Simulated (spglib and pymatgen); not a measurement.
Ba2HgS3 structure problem

```cif
data_Ba8Hg4S12
_chemical_formula_sum 'Ba8 Hg4 S12'
_space_group_name_H-M_alt 'Pnma'
_space_group_IT_number 62
_space_group_name_Hall '-P 2ac 2n'
_cell_length_a 9.02360
_cell_length_b 4.39296
_cell_length_c 17.46975
_cell_angle_alpha 90.000
_cell_angle_beta 90.000
_cell_angle_gamma 90.000
loop_
_atom_site_label
_atom_site_type_symbol
_atom_site_symmetry_multiplicity
_atom_site_Wyckoff_symbol
_atom_site_fract_x
_atom_site_fract_y
_atom_site_fract_z
_atom_site_occupancy
Ba1 Ba 4 c 0.25960 0.25000 0.03971 1
Ba2 Ba 4 c 0.07819 0.75000 0.28446 1
Hg1 Hg 4 c 0.37610 0.25000 0.36701 1
S1 S 4 c 0.31417 0.25000 0.22270 1
S2 S 4 c 0.01500 0.75000 0.09625 1
S3 S 4 c 0.11777 0.25000 0.42774 1
```

Question: Compute the powder pattern for neutron radiation (λ = 1.5401 Å).

Answer: Simulated powder pattern, neutron, λ = 1.5401 Å (kinematic, ideal powder, no thermal factors, coherent scattering alone; the 30 strongest lines at most, above 1 %, up to 2θ = 90°):

```json
[
 {"2θ (°)": "11.02", "d (Å)": "8.017", "I/Imax (%)": "54", "hkl": "(101)"},
 {"2θ (°)": "14.10", "d (Å)": "6.276", "I/Imax (%)": "80", "hkl": "(102)"},
 {"2θ (°)": "20.31", "d (Å)": "4.368", "I/Imax (%)": "38", "hkl": "(201)+(004)"},
 {"2θ (°)": "20.83", "d (Å)": "4.260", "I/Imax (%)": "40", "hkl": "(011)"},
 {"2θ (°)": "25.37", "d (Å)": "3.507", "I/Imax (%)": "65", "hkl": "(013)"},
 {"2θ (°)": "27.25", "d (Å)": "3.269", "I/Imax (%)": "44", "hkl": "(113)"},
 {"2θ (°)": "27.34", "d (Å)": "3.258", "I/Imax (%)": "43", "hkl": "(105)"},
 {"2θ (°)": "28.32", "d (Å)": "3.147", "I/Imax (%)": "100", "hkl": "(210)"},
 {"2θ (°)": "28.79", "d (Å)": "3.098", "I/Imax (%)": "34", "hkl": "(211)"},
 {"2θ (°)": "30.15", "d (Å)": "2.961", "I/Imax (%)": "39", "hkl": "(212)"},
 {"2θ (°)": "30.48", "d (Å)": "2.929", "I/Imax (%)": "44", "hkl": "(114)"},
 {"2θ (°)": "31.42", "d (Å)": "2.844", "I/Imax (%)": "62", "hkl": "(302)"},
 {"2θ (°)": "32.27", "d (Å)": "2.771", "I/Imax (%)": "42", "hkl": "(106)"},
 {"2θ (°)": "32.37", "d (Å)": "2.762", "I/Imax (%)": "45", "hkl": "(205)"},
 {"2θ (°)": "34.23", "d (Å)": "2.617", "I/Imax (%)": "65", "hkl": "(115)"},
 {"2θ (°)": "36.53", "d (Å)": "2.457", "I/Imax (%)": "68", "hkl": "(311)"},
 {"2θ (°)": "37.34", "d (Å)": "2.405", "I/Imax (%)": "42", "hkl": "(107)"},
 {"2θ (°)": "41.05", "d (Å)": "2.196", "I/Imax (%)": "83", "hkl": "(020)"},
 {"2θ (°)": "42.81", "d (Å)": "2.110", "I/Imax (%)": "43", "hkl": "(117)"},
 {"2θ (°)": "48.12", "d (Å)": "1.889", "I/Imax (%)": "50", "hkl": "(316)"},
 {"2θ (°)": "50.83", "d (Å)": "1.794", "I/Imax (%)": "44", "hkl": "(218)"},
 {"2θ (°)": "51.41", "d (Å)": "1.775", "I/Imax (%)": "36", "hkl": "(019)"},
 {"2θ (°)": "52.53", "d (Å)": "1.740", "I/Imax (%)": "43", "hkl": "(415)"},
 {"2θ (°)": "52.59", "d (Å)": "1.738", "I/Imax (%)": "50", "hkl": "(322)"},
 {"2θ (°)": "53.15", "d (Å)": "1.721", "I/Imax (%)": "34", "hkl": "(126)"},
 {"2θ (°)": "53.22", "d (Å)": "1.719", "I/Imax (%)": "38", "hkl": "(225)"},
 {"2θ (°)": "56.69", "d (Å)": "1.622", "I/Imax (%)": "42", "hkl": "(127)"},
 {"2θ (°)": "67.59", "d (Å)": "1.384", "I/Imax (%)": "44", "hkl": "(229)+(426)"},
 {"2θ (°)": "71.29", "d (Å)": "1.321", "I/Imax (%)": "42", "hkl": "(2 1 12)"},
 {"2θ (°)": "79.29", "d (Å)": "1.207", "I/Imax (%)": "34", "hkl": "(5 1 10)"}
]
```

The structure is the DFT-relaxed one (GGA, GGA+U or r2SCAN) of Materials Project entry mp-18008. By spglib and pymatgen, symprec 0.01 Å.
